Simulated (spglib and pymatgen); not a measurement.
**InGaTe$_{2}$ in I4/mcm**

```cif
data_Ga4In4Te8
_chemical_formula_sum 'In4 Ga4 Te8'
_space_group_name_H-M_alt 'I4/mcm'
_space_group_IT_number 140
_space_group_name_Hall '-I 4 2c'
_cell_length_a 8.57034
_cell_length_b 8.57034
_cell_length_c 6.81970
_cell_angle_alpha 90.000
_cell_angle_beta 90.000
_cell_angle_gamma 90.000
loop_
_atom_site_label
_atom_site_type_symbol
_atom_site_symmetry_multiplicity
_atom_site_Wyckoff_symbol
_atom_site_fract_x
_atom_site_fract_y
_atom_site_fract_z
_atom_site_occupancy
In1 In 4 a 0.00000 0.00000 0.25000 1
Ga1 Ga 4 b 0.00000 0.50000 0.25000 1
Te1 Te 8 h 0.17133 0.32867 0.00000 1
```

**Question.** What layers does a cut along (101) meet, and what is the surface unit cell?

**Answer.** Surface mesh 6.954 Å × 6.954 Å, angle 103.9°, area 46.93 Å². The stacking repeats (up to a lateral shift) every 5.336 Å. Layers (atoms within 0.1 Å grouped), per mesh:

```tsv
layer	height (Å)	atoms	gap to next (Å)
1	0.00	Te	0.42
2	0.42	Ga In	0.42
3	0.84	Te	1.83
4	2.67	Te	0.42
5	3.09	Ga In	0.42
6	3.51	Te	1.83
```

The structure is the DFT-relaxed one (GGA, GGA+U or r2SCAN) of Materials Project entry mp-20408. Worked out with spglib and pymatgen to 0.01 Å.
